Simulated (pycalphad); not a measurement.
**Effect of Sn content in Al-Zn-Sn**

Source of the numbers: pycalphad with the COST 507 light-alloy database (1999); pressure 1 atm. These are 1990s assessments: newer ones move some temperatures and phases. Amounts are mole fractions of atoms.

| alloy | liquidus (K) | first solid | solidus (K) | phases at 500 K |
|---|---|---|---|---|
| Al-10.54Zn-0.31Sn (at.%) | (withheld) | FCC_A1 | 471 | (withheld) |
| Al-10.54Zn-1.22Sn (at.%) | 889 | FCC_A1 | 471 | FCC_A1 0.96, HCP_ZN 0.03, LIQUID 0.02 |
| Al-10.54Zn-1.83Sn (at.%) | 886 | FCC_A1 | 471 | FCC_A1 0.95, HCP_ZN 0.03, LIQUID 0.02 |
| Al-10.54Zn-2.44Sn (at.%) | 883 | FCC_A1 | 471 | FCC_A1 0.94, LIQUID 0.03, HCP_ZN 0.03 |
| Al-10.54Zn-4.88Sn (at.%) | 873 | FCC_A1 | 471 | FCC_A1 0.92, LIQUID 0.06, HCP_ZN 0.02 |

**Question.** Some entries are withheld; supply them.

**Answer.** 
- Al-10.54Zn-0.31Sn (at.%), liquidus (K): 893
- Al-10.54Zn-0.31Sn (at.%), phases at 500 K: FCC_A1 0.97, HCP_ZN 0.03, LIQUID under 0.01

FCC_A1 is fcc; HCP_ZN is hcp (Zn).
